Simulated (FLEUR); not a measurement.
Worked example: self-consistent single point of BaHfO₃ (Pm-3m, 5 atoms in the cell) in FLEUR.

Method of the run: PBEsol, all-electron FLAPW (FLEUR), scalar-relativistic valence in FLEUR.

```
CELL_PARAMETERS angstrom
      4.17000     0.00000     0.00000
      0.00000     4.17000     0.00000
      0.00000     0.00000     4.17000
ATOMIC_POSITIONS crystal
  Ba 0.00000 0.00000 0.00000
  Hf 0.50000 0.50000 0.50000
  O  0.50000 0.00000 0.50000
  O  0.00000 0.50000 0.50000
  O  0.50000 0.50000 0.00000
```

Reference input (self-consistent single point, DFT, PBE, all-electron FLAPW (FLEUR), scalar-relativistic valence): Kmax = 4.5 1/bohr; GmaxXC = 15.8 1/bohr; xcFunctional = pbe; jspins = 1; l_soc = F; mode = hist; fermiSmearingEnergy = 0.00036749 Htr; mesh (inpgen div1-3) = 8 8 8; inpgen gamma flag = true; Gmax = 15.8 1/bohr; numbands = 0; maxIterBroyd = 40. This run's input differs from it in these lines:

```diff
@@ -17,2 +17,3 @@
 &comp jspins=1 /
+&exco xctyp='PBEs' /
 &kpt div1=8 div2=8 div3=8 gamma=t /
@@ -29,3 +30,3 @@
       <coreElectrons ctail="T" frcor="F" kcrel="0" coretail_lmax="0"/>
-      <xcFunctional name="pbe" relativisticCorrections="F"/>
+      <xcFunctional name="PBEs" relativisticCorrections="F"/>
       <magnetism jspins="1"/>
```

Output (repeated stretches shortened):

```
 Iteration:     1   Distance:      22.25233126 me/bohr^3
 Iteration:     2   Distance:      18.83919985 me/bohr^3
 Iteration:     3   Distance:       7.83354937 me/bohr^3
 Iteration:     4   Distance:       7.62146382 me/bohr^3
 Iteration:     5   Distance:       2.96062181 me/bohr^3
   [... 9 lines left out ...]
 Iteration:    15   Distance:       0.00020657 me/bohr^3
 Iteration:    16   Distance:       0.00001935 me/bohr^3
 Iteration:    17   Distance:       0.00002281 me/bohr^3
 Iteration:    18   Distance:       0.00000067 me/bohr^3
 Run finished successfully
 Stop message:
   Structural relaxation: Done

[file out, last iteration]
             iter=     19
[...]
          total density-effective poten   -4.0118375222E+04
          total charge density-energy d   -5.2550717411E+02
 Updated energy parameters for spin:           1
[...]
 fermi energy and band-weighting factors:
    0.751488    0.751488

[...]
FERMIE:
          first approx. to ef    (T=0)  :   0.353778 htr   (energy of the highest occ. eigenvalue)
          number of occ. states  (T=0)  :        945
          first approx. to seigv (T=0)  :  -5.382141 htr
          sum of weights of occ. states :  27.000000
          sum of semicore charge        :   0.000000 e
FERHIS:  Fermi-Energy by histogram:
          bandgap                     :   0.131389 htr
   [... lines left out ...]
          charge neutrality (T=0)     :   0.000000    (zero if the highest occ. eigenvalue is "entirely" occupied)
 Direct bandgap for spin            1 :   0.13515321596274660       Htr
 ---->    free energy=                    -23454.8739038144 htr
   [... lines left out ...]
 TOTAL FORCE FOR ATOM TYPE=  1  X=  0.000   Y=  0.000   Z=  0.000
                       FX_TOT= 0.000000 FY_TOT= 0.000000 FZ_TOT= 0.000000
 TOTAL FORCE FOR ATOM TYPE=  2  X=  3.940   Y=  3.940   Z=  3.940
                       FX_TOT= 0.000000 FY_TOT= 0.000000 FZ_TOT= 0.000000
 TOTAL FORCE FOR ATOM TYPE=  3  X=  3.940   Y=  0.000   Z=  3.940
                       FX_TOT= 0.000000 FY_TOT= 0.000000 FZ_TOT= 0.000000
 Structural relaxation: Done
```

The run converged in 18 iterations. FLEUR gives forces in its relaxation mode, with a further iteration, so its stop message speaks of a relaxation. Against the reference run the gap on the mesh goes from 3.684 to 3.575 eV.

The starting cell has typed, rounded lattice constants, without a prior relaxation at this level. Spin-orbit coupling is off. Values depend on the basis (sphere radii, cutoffs, local orbitals), which need not be converged.

Cost on one core of a shared machine: roughly 5 min.
